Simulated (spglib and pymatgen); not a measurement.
KFePbOF₆: a form to analyse

Space group P-1 (No. 2); a = 8.631 Å, b = 8.855 Å, c = 8.971 Å, α = 88.47°, β = 89.03°, γ = 89.96°

| atom | site | symmetry | x | y | z |
|---|---|---|---|---|---|
| K | 2i | 1 | 0.7419 | 0.4922 | 0.0006 |
| K | 2i | 1 | 0.2417 | 0.9923 | 0.0007 |
| Fe | 2i | 1 | 0.4935 | 0.2410 | 0.2215 |
| Fe | 2i | 1 | 0.0065 | 0.2592 | 0.7787 |
| Pb | 2i | 1 | 0.0014 | 0.7422 | 0.7235 |
| Pb | 2i | 1 | 0.5019 | 0.2410 | 0.7240 |
| O | 2i | 1 | 0.4289 | 0.5069 | 0.5016 |
| O | 2i | 1 | 0.9289 | 0.0073 | 0.5017 |
| F | 2i | 1 | 0.0282 | 0.2897 | 0.5684 |
| F | 2i | 1 | 0.4720 | 0.2093 | 0.4315 |
| F | 2i | 1 | 0.0100 | 0.0375 | 0.7965 |
| F | 2i | 1 | 0.4900 | 0.4627 | 0.2032 |
| F | 2i | 1 | 0.9823 | 0.2527 | 0.0045 |
| F | 2i | 1 | 0.4822 | 0.7527 | 0.0047 |
| F | 2i | 1 | 0.2329 | 0.2605 | 0.8099 |
| F | 2i | 1 | 0.2673 | 0.2395 | 0.1902 |
| F | 2i | 1 | 0.0010 | 0.4835 | 0.8028 |
| F | 2i | 1 | 0.4991 | 0.0166 | 0.1965 |
| F | 2i | 1 | 0.2214 | 0.7465 | 0.2242 |
| F | 2i | 1 | 0.7216 | 0.2465 | 0.2240 |

Question: Compute the powder pattern for Fe Kα radiation (λ = 1.93735 Å).

Answer: Simulated powder pattern, Fe Kα, λ = 1.93735 Å (kinematic, ideal powder, no thermal factors, no anomalous dispersion; the 30 strongest lines at most, above 1 %, up to 2θ = 90°):

```tsv
2θ (°)	I/Imax (%)	hkl
21.63	32	(111)
21.89	33	(-1 1 1)
22.02	21	(1 -1 1)
22.27	23	(1 1 -1)
24.96	72	(002)
25.29	83	(020)
25.95	100	(200)
30.50	9.7	(112)
30.87	9.8	(-1 1 2)
35.33	47	(022)
35.99	36	(202)
36.31	45	(0 -2 2)
36.54	35	(220)
36.55	37	(2 -2 0)
36.63	34	(-2 0 2)
42.32	11	(1 -1 3)
42.87	12	(1 -3 1)
43.00	12	(1 3 -1)
43.56	10	(-3 1 1)
51.21	21	(004)
51.92	36	(040)
52.71	9.8	(223)
53.36	32	(400)
58.93	9.1	(240)
58.94	9.8	(2 -4 0)
59.33	9.2	(402)
59.92	8.9	(420)
59.94	9.5	(4 -2 0)
77.65	8.8	(440)
77.68	9.9	(4 -4 0)
```

Structure: Materials Project mp-818579, relaxed with DFT. Analysis: spglib and pymatgen, 0.01 Å.
